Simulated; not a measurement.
System: C2H2Cl2 (charge 0, singlet). SMILES: ClC(=C)Cl
Structure (B3LYP-D3(BJ)/def2-TZVP minimum search):
```
C
C 1 1.3223
H 2 1.0798 1 120.43
H 2 1.0798 3 119.14 1 -180.00
Cl 1 1.7316 2 122.87 3 0.00
Cl 1 1.7316 2 122.87 3 -180.00
```
Charge 0, spin multiplicity 1.

Wanted: vertical ionisation energy to the doublet, in eV. Conventions: six Cartesian d functions in 6-31G* and its kin unless marked 5d; non-relativistic; UHF or UKS for open shells; each state is the SCF solution reached for its charge and spin; no spin-orbit coupling; 6-311+G** with 5d, 6d on Na to Ar; no dispersion term unless named. Ab initio and DFT rows: single points at B3LYP-D3(BJ) geometries.

```
level             program  vertical ionisation energy to the doublet (eV)
----------------  -------  ----------------------------------------------
B3LYP/STO-3G      unnamed                                            8.97
B3LYP/3-21G       unnamed                                            9.92
B3LYP/6-31G*      unnamed                                            9.70
B3LYP/6-311+G**   unnamed                                            9.84
B3LYP/def2-TZVPD  unnamed                                            9.78
```

No value to compare with is used here. The 4 habitual levels span 8.97 (B3LYP/STO-3G) to 9.92 eV (B3LYP/3-21G); B3LYP/def2-TZVPD gives 9.78.

The sets are all those run for this method; left out are runs that failed, that the program found above a lower state of the same kind, or whose <S^2> lies over 0.5 above the pure value.
